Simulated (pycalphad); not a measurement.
An equivalent pycalphad script:

```python
from pycalphad import Database, equilibrium, calculate, variables as v
import numpy as np
db = Database('COST507.tdb')
comps = ['TI', 'AL', 'VA']
phases = ['AL11TI5', 'AL2TI', 'AL3M_D022', 'ALM_D019', 'ALTI', 'BCC_A2', 'FCC_A1', 'HCP_A3', 'LIQUID']
eq = equilibrium(db, comps, phases, {v.X('AL'): 0.357, v.T: np.arange(2600, 499, -50), v.P: 101325, v.N: 1}, output=['HM', 'SM'])
```

Computed with pycalphad from the COST 507 light-alloy database (1999), at 1 atm. These are 1990s assessments: newer ones move some temperatures and phases. Amounts are mole fractions of atoms. Kinetics are ignored, which matters at the lower temperatures.

Results at three of the temperatures:

```
T = 1400.00 K, P = 101325 Pa, N = 1 mol of atoms
G = -96314 J/mol, H = 2426 J/mol, S = 70.53 J/(mol K)  (SER reference)
chemical potentials (J/mol): Ti -87662, Al -111896
phase             fraction      x(Ti)      x(Al)
ALM_D019            1.0000     0.6430     0.3570
```

```
T = 1350.00 K, P = 101325 Pa, N = 1 mol of atoms
G = -92820 J/mol, H = 616 J/mol, S = 69.21 J/(mol K)  (SER reference)
chemical potentials (J/mol): Ti -84076, Al -108569
phase             fraction      x(Ti)      x(Al)
ALM_D019            1.0000     0.6430     0.3570
```

```
T = 850.00 K, P = 101325 Pa, N = 1 mol of atoms
G = -61885 J/mol, H = -16464 J/mol, S = 53.44 J/(mol K)  (SER reference)
chemical potentials (J/mol): Ti -51758, Al -80124
phase             fraction      x(Ti)      x(Al)
ALM_D019            0.9375     0.6522     0.3478
ALTI                0.0625     0.5046     0.4954
```

Changes of the phase set, refined by bisection:

| T (K) | phases above | phases below |
|---|---|---|
| 1942.4 | liquid | bcc + liquid |
| 1913.5 | bcc + liquid | bcc |
| 1628.9 | bcc | bcc + hcp |
| 1603.6 | bcc + hcp | hcp |
| 1447.4 | hcp | ALM_D019 + hcp |
| 1441.7 | ALM_D019 + hcp | ALM_D019 |
| 951.5 | ALM_D019 | ALM_D019 + ALTI |

Database names, with the compositions (at.%) that they take in these runs: ALM_D019: Ti 64-68 Al 32-36; ALTI: Ti 50 Al 49.
